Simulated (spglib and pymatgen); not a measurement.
Total pair distribution g(r) of the ideal crystal, all pairs weighted alike, broadened by a Gaussian of σ = 0.08 Å:

```
r (Å) | g(r)
      2.6 |  0.00
      2.7 |  0.06
      2.8 | ###### 0.94
      2.9 | ######################## 3.52
      3.0 | ############################## 4.34
      3.1 | ####################### 3.31
      3.2 | ################## 2.67
      3.3 | ############ 1.79
      3.4 | ####### 1.00
      3.5 | ### 0.39
      3.6 | ### 0.42
      3.7 | ##### 0.75
      3.8 | ######### 1.28
      3.9 | ######## 1.15
      4.0 | ###### 0.93
      4.1 | ##### 0.73
      4.2 | ## 0.27
      4.3 | ## 0.35
      4.4 | #### 0.54
      4.5 | ##### 0.74
      4.6 | #### 0.62
      4.7 | ##### 0.68
      4.8 | ####### 1.00
      4.9 | #### 0.52
      5.0 | #### 0.64
      5.1 | ##### 0.79
      5.2 | ###### 0.81
      5.3 | ####### 0.94
      5.4 | ######## 1.14
      5.5 | ######### 1.28
      5.6 | ######### 1.32
      5.7 | ######### 1.37
      5.8 | ########### 1.55
      5.9 | ########## 1.51
      6.0 | ############ 1.71
```

Question: To which candidate does the pair distribution belong?
A. PrPt, Cmcm (No. 63), a = 3.9580 Å, b = 10.9388 Å, c = 4.5548 Å, α = β = γ = 90.00°
B. GePt2, P-62m (No. 189), a = b = 6.7440 Å, c = 3.5410 Å, α = β = 90.00°, γ = 120.00°
C. Pr3Pt4, R-3, hexagonal axes (No. 148), a = b = 13.7861 Å, c = 5.8207 Å, α = β = 90.00°, γ = 120.00°
D. PrHg, Pm-3m (No. 221), a = b = c = 3.8457 Å, α = β = γ = 90.00°

Answer: C, Pr3Pt4, R-3, hexagonal axes (No. 148), a = b = 13.7861 Å, c = 5.8207 Å, α = β = 90.00°, γ = 120.00°

Other candidates: PrPt, DFT-relaxed, Materials Project mp-12607; PrHg, DFT-relaxed, Materials Project mp-11469; GePt2, DFT-relaxed, Materials Project mp-20061.

Coordinates from mp-570734 of the Materials Project (computed, not measured). (spglib and pymatgen; tolerance 0.01 Å.)
